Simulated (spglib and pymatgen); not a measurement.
LiCaAlF$_{6}$ in P-31c

Space group P-31c (No. 163); a = b = 5.083 Å, c = 9.750 Å, α = β = 90.00°, γ = 120.00°

```
atom  site  symmetry       x       y       z
----  ----  --------  ------  ------  ------
Li      2c       3.2  0.3333  0.6667  0.2500
Ca      2b      -3..  0.0000  0.0000  0.0000
Al      2d       3.2  0.6667  0.3333  0.2500
F      12i         1  0.3758  0.0313  0.1431
```

In the conventional cell, repeated periodically, the Al atom at (0.6667, 0.3333, 0.2500) of the first cell is removed; no atom relaxes.

Q: What space group results, and how do the sites split?

A: Trigonal, point group 32 (order 6, from 12), Pearson symbol hP17. Geometry alone; nothing is said of energy. Sites in one of the equivalent settings:

Space group P312 (No. 149); a = 5.0832 Å, b = 5.0832 Å, c = 9.7496 Å, α = 90.00°, β = 90.00°, γ = 120.00°

```json
[
 {"atom": "Li", "site": "1c", "symmetry": "3.2", "x": "0.3333", "y": "0.6667", "z": "0.0000"},
 {"atom": "Li", "site": "1f", "symmetry": "3.2", "x": "0.6667", "y": "0.3333", "z": "0.5000"},
 {"atom": "Ca", "site": "2g", "symmetry": "3..", "x": "0.0000", "y": "0.0000", "z": "0.2500"},
 {"atom": "Al", "site": "1d", "symmetry": "3.2", "x": "0.3333", "y": "0.6667", "z": "0.5000"},
 {"atom": "F", "site": "6l", "symmetry": "1", "x": "0.6555", "y": "0.0313", "z": "0.1069"},
 {"atom": "F", "site": "6l", "symmetry": "1", "x": "0.0313", "y": "0.3758", "z": "0.3931"}
]
```

Structure: Materials Project mp-6134, relaxed with DFT. Analysis: spglib and pymatgen, 0.01 Å.
